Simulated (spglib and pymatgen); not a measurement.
## PIr₂ in Fm-3m

Space group Fm-3m (No. 225); a = 5.5575 Å, b = 5.5575 Å, c = 5.5575 Å, α = 90.00°, β = 90.00°, γ = 90.00°

| atom | site | symmetry | x | y | z |
|---|---|---|---|---|---|
| P | 4a | m-3m | 0.0000 | 0.0000 | 0.0000 |
| Ir | 8c | -43m | 0.2500 | 0.2500 | 0.2500 |

All P atoms are moved by 0.15 Å along [100], the rest is kept.

Question: Which space group has the crystal after this change?

Answer: Tetragonal, point group 4mm (order 8, from 48), Pearson symbol tI6. Geometry alone; nothing is said of energy. Sites in one of the equivalent settings:

Space group I4mm (No. 107); a = 3.930 Å, b = 3.930 Å, c = 5.557 Å, α = 90.00°, β = 90.00°, γ = 90.00°

| atom | site | symmetry | x | y | z |
|---|---|---|---|---|---|
| P | 2a | 4mm | 0.0000 | 0.0000 | 0.0270 |
| Ir | 4b | 2mm. | 0.0000 | 0.5000 | 0.2500 |

Structure: Materials Project mp-2082, relaxed with DFT. Analysis: spglib and pymatgen, 0.01 Å.
